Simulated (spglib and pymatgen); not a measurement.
## Ba6Bi2(TeO6)3: a form to analyse

Space group Immm (No. 71); a = 6.0688 Å, b = 8.6336 Å, c = 18.2523 Å, α = β = γ = 90.00°

```tsv
atom	site	symmetry	x	y	z
Ba	4h	m2m	0.5000	0.2213	0.0000
Ba	8l	m..	0.0000	0.2333	0.1542
Bi	4i	mm2	0.0000	0.0000	0.3341
Te	2d	mmm	0.0000	0.5000	0.0000
Te	4j	mm2	0.5000	0.0000	0.1688
O	4g	m2m	0.0000	0.2783	0.0000
O	8l	m..	0.0000	0.2693	0.3314
O	8m	.m.	0.2694	0.0000	0.4224
O	8m	.m.	0.2703	0.0000	0.2448
O	8m	.m.	0.2743	0.0000	0.0942
```

Problem. List the strongest reflections for neutron radiation (λ = 1.5401 Å).

Solution. Simulated powder pattern, neutron, λ = 1.5401 Å (kinematic, ideal powder, no thermal factors, coherent scattering alone; the 30 strongest lines at most, above 1 %, up to 2θ = 90°):

```
2θ (°)  d (Å)  I/Imax (%)                hkl
------  -----  ----------  -----------------
20.55   4.317          13              (020)
20.65   4.297          24              (103)
29.29   3.045          14              (123)
36.08   2.487          43              (026)
36.14   2.482          46              (220)
41.80   2.158          49              (040)
42.01   2.148         100              (206)
47.06   1.929         9.8              (143)
47.20   1.923          14        (226)+(109)
55.46   1.655         8.5        (219)+(330)
55.52   1.653         4.6              (316)
60.76   1.523          96              (246)
60.83   1.521          23           (0 0 12)
61.00   1.517          26              (400)
64.86   1.436         5.5              (149)
65.05   1.432         5.6              (309)
69.01   1.359         4.7              (329)
72.60   1.301         9.0        (066)+(257)
72.64   1.300         9.6              (260)
72.85   1.297          19           (2 2 12)
72.96   1.295          22              (426)
76.54   1.243          30           (0 4 12)
76.69   1.241          34              (440)
79.33   1.206         6.9              (259)
79.38   1.206         6.6              (356)
80.20   1.196         9.2              (266)
80.37   1.193         8.1              (349)
80.40   1.193         4.6           (1 0 15)
86.59   1.123         4.5              (273)
86.88   1.120         7.5  (3 3 12)+(2 1 15)
```

Structure: Materials Project mp-1228122, relaxed with DFT. Analysis: spglib and pymatgen, 0.01 Å.
